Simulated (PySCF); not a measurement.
Gas-phase reaction: 2 SiHCl₂ + Cl₂ = 2 SiHCl₃

Energies from PySCF (xtb for GFN2), thermal terms from the rigid-rotor harmonic-oscillator model, ideal gas at 1 bar. † marks an energy on the PBE0/def2-TZVP geometry and frequencies; other levels use their own. MP2 and CCSD(T) freeze the core. 6-31G* has spherical d functions here. Open shells (unrestricted): SiHCl₂ (multiplicity 2); the rest are closed-shell singlets. GFN2 has no spin-polarisation term. B3LYP is the form with VWN-RPA correlation. SiHCl₂: computed as isolated molecules; such fragments, hydroxides, amides, oligomers or adducts are transient or little studied in the gas. MP2 isn't extrapolated to the basis-set limit; its ΔH°(298 K) is -706.7 kJ in def2-SVP and -711.5 kJ in def2-TZVPP. CCSD(T) isn't extrapolated to the basis-set limit; its ΔH°(298 K) is -678.7 kJ in def2-SVP and -682.7 kJ in def2-TZVPP. The harmonic model lacks anharmonicity and excited electronic states, which grow with temperature; levels with a mode under 35 cm⁻¹ are left out.

ΔH° and ΔS° at 298 K: B3LYP/6-31G* -630 kJ, -189 J/K; BLYP/def2-TZVP† -600 kJ, -187 J/K; CCSD(T)/def2-TZVPP† -683 kJ, -187 J/K; GFN2-xTB -580 kJ, -180 J/K; MP2/def2-SVP† -707 kJ, -187 J/K; PBE/def2-SVP -635 kJ, -188 J/K.

Problem. With the heat capacities included, give log10 K (1 bar) at 500, 600, 1000, 1600, 1800 K from B3LYP/6-31G*, BLYP/def2-TZVP†, CCSD(T)/def2-TZVPP†, GFN2-xTB, MP2/def2-SVP†, PBE/def2-SVP.

Solution. 
```json
[
 {"T (K)": "500", "B3LYP/6-31G*": "56.0", "BLYP/def2-TZVP†": "52.9", "CCSD(T)/def2-TZVPP†": "61.6", "GFN2-xTB": "51.2", "MP2/def2-SVP†": "64.1", "PBE/def2-SVP": "56.6"},
 {"T (K)": "600", "B3LYP/6-31G*": "45.0", "BLYP/def2-TZVP†": "42.5", "CCSD(T)/def2-TZVPP†": "49.7", "GFN2-xTB": "41.1", "MP2/def2-SVP†": "51.8", "PBE/def2-SVP": "45.6"},
 {"T (K)": "1000", "B3LYP/6-31G*": "23.2", "BLYP/def2-TZVP†": "21.7", "CCSD(T)/def2-TZVPP†": "26.0", "GFN2-xTB": "21.1", "MP2/def2-SVP†": "27.3", "PBE/def2-SVP": "23.5"},
 {"T (K)": "1600", "B3LYP/6-31G*": "11.0", "BLYP/def2-TZVP†": "10.1", "CCSD(T)/def2-TZVPP†": "12.8", "GFN2-xTB": "9.9", "MP2/def2-SVP†": "13.6", "PBE/def2-SVP": "11.2"},
 {"T (K)": "1800", "B3LYP/6-31G*": "8.8", "BLYP/def2-TZVP†": "8.0", "CCSD(T)/def2-TZVPP†": "10.4", "GFN2-xTB": "7.8", "MP2/def2-SVP†": "11.1", "PBE/def2-SVP": "9.0"}
]
```
